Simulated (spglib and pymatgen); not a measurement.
Film: BaPdF4, I4/mcm (No. 140), a = b = 6.2033 Å, c = 10.8895 Å, α = β = γ = 90.00°.

Substrate: GaN, P6₃mc (No. 186), a = b = 3.1889 Å, c = 5.1924 Å, α = β = 90.00°, γ = 120.00°; face (001).

Question: Find a small coincidence cell for low-index faces of BaPdF4 on GaN (001), and its misfit.

Answer: Several could match; the one computed here: lattice matching after Zur and McGill, cells up to 250 Å², about 3 % in length and 1 % in angle, strain as put on the film; geometry alone, chemistry at the interface ignored.

```json
[
 {"film face": "(001)", "film meshes": "none", "substrate meshes": "–", "area (Å²)": "–", "side 1 (Å)": "–", "side 2 (Å)": "–", "angle (°)": "–", "strain 1 (%)": "–", "strain 2 (%)": "–"},
 {"film face": "(100)", "film meshes": "1", "substrate meshes": "8", "area (Å²)": "70.5", "side 1 (Å)": "6.38", "side 2 (Å)": "11.05", "angle (°)": "90.0", "strain 1 (%)": "+2.8", "strain 2 (%)": "+1.4"},
 {"film face": "(110)", "film meshes": "4", "substrate meshes": "21", "area (Å²)": "184.9", "side 1 (Å)": "13.90", "side 2 (Å)": "13.90", "angle (°)": "73.2", "strain 1 (%)": "-0.6", "strain 2 (%)": "-2.4"},
 {"film face": "(101)", "film meshes": "4", "substrate meshes": "18", "area (Å²)": "158.5", "side 1 (Å)": "11.50", "side 2 (Å)": "13.90", "angle (°)": "82.7", "strain 1 (%)": "+2.5", "strain 2 (%)": "-0.6"}
]
```

GaN: The structure is the DFT-relaxed one (GGA, GGA+U or r2SCAN) of Materials Project entry mp-804.

Structure: Materials Project mp-12623, relaxed with DFT. Analysis: spglib and pymatgen, 0.01 Å.
